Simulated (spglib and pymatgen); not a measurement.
## LiHg$_{3}$: one structure

Here is the system:

```cif
data_Hg3Li
_chemical_formula_sum 'Li1 Hg3'
_space_group_name_H-M_alt 'P 1'
_space_group_IT_number 1
_cell_length_a 5.31616
_cell_length_b 5.31616
_cell_length_c 5.31616
_cell_angle_alpha 129.097
_cell_angle_beta 129.097
_cell_angle_gamma 74.855
loop_
_space_group_symop_operation_xyz
  'x, y, z'
loop_
_atom_site_label
_atom_site_type_symbol
_atom_site_fract_x
_atom_site_fract_y
_atom_site_fract_z
_atom_site_occupancy
Li1 Li 0.00000 0.00000 0.00000 1
Hg1 Hg 0.75000 0.25000 0.50000 1
Hg2 Hg 0.25000 0.75000 0.50000 1
Hg3 Hg 0.50000 0.50000 0.00000 1
```

**Question.** Find the space group, the conventional cell and the occupied Wyckoff positions.

**Answer.** Tetragonal, point group 4/mmm, Pearson symbol tI8; the primitive cell holds 4 atoms. Sites, in one of the equivalent choices of origin:

Space group I4/mmm (No. 139); a = 4.569 Å, b = 4.569 Å, c = 8.443 Å, α = 90.00°, β = 90.00°, γ = 90.00°

| atom | site | symmetry | x | y | z |
|---|---|---|---|---|---|
| Li | 2a | 4/mmm | 0.0000 | 0.0000 | 0.0000 |
| Hg | 4d | -4m2 | 0.0000 | 0.5000 | 0.2500 |
| Hg | 2b | 4/mmm | 0.0000 | 0.0000 | 0.5000 |

Structure: Materials Project mp-1185337, relaxed with DFT. Worked out with spglib and pymatgen to 0.01 Å.
